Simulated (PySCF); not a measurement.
Gas-phase reaction: BH₂Cl + 2 HCl ⇌ BCl₃ + 4 H

Method: PySCF energies plus ideal-gas RRHO corrections (1 bar). † marks an energy on the PBE0/def2-TZVP geometry and frequencies. MP2 and CCSD(T) freeze the core. Open shells (unrestricted): H (multiplicity 2); the rest are closed-shell singlets. BH₂Cl: computed as isolated molecules; such fragments, hydroxides, amides, oligomers or adducts are transient or little studied in the gas. MP2 isn't extrapolated to the basis-set limit. CCSD(T) isn't extrapolated to the basis-set limit.

LDA/def2-TZVP† gives ΔH°(298 K) = 734 kJ.

Q: What do MP2/def2-SVP†, PBE/def2-TZVP†, CCSD(T)/def2-SVP† give?

A: MP2/def2-SVP†: 611 kJ; PBE/def2-TZVP†: 678 kJ; CCSD(T)/def2-SVP†: 671 kJ. For scale, ΔH°(298 K) is 734 kJ at this level, 714 kJ at ωB97M-V/def2-TZVP†, and runs from 523 to 969 kJ over the 20 levels computed.
